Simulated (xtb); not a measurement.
BeGe₂H₆, SMILES [GeH3][Be][GeH3]. All values are semi-empirical tight-binding results from xtb (GFN2-xTB unless named), good for trends rather than for accurate numbers. The structure is a stationary point at GFN2-xTB. The structure was generated by enumeration; whether it is a known compound was not checked.

For metal compounds this method's bond lengths and energies can be far off.

Task: Estimate the properties. (An estimate is asked for; the answer gives what the named calculation found.)

Result: 
The point group as xtb finds it is D2 and the orbital gap is 3.24 eV. The zero-point energy comes out as 27.7 kcal/mol and the G − E(el) at 298.15 K (modified RRHO) is 7.2 kcal/mol.
